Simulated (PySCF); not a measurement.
H3BCl2O2Si, SMILES OB(O)[SiH](Cl)Cl (CAM-B3LYP/def2-SVP optimised geometry):

```
9

Si    -0.638    -1.196     0.039
Cl    -1.303    -1.512     1.976
Cl    -2.266    -1.018    -1.219
B      0.489     0.490     0.000
O      1.848     0.490     0.000
O     -0.164     1.668     0.000
H      0.092    -2.428    -0.361
H      2.266    -0.377    -0.004
H      0.436     2.428     0.009
```

Method: CAM-B3LYP/def2-TZVP in PySCF.

**Question.** What are the frontier orbital energies and the dipole moment?

**Answer.** HOMO-2 -10.76 eV, HOMO-1 -10.50 eV, HOMO -9.62 eV, LUMO 0.17 eV, LUMO+1 0.75 eV; dipole moment 3.11 D.

Meta-Löwdin charges at CAM-B3LYP/def2-TZVP: Si1 0.73, Cl2 -0.30, Cl3 -0.29, B4 0.26, O5 -0.51, O6 -0.50, H7 -0.11, H8 0.36, H9 0.35.
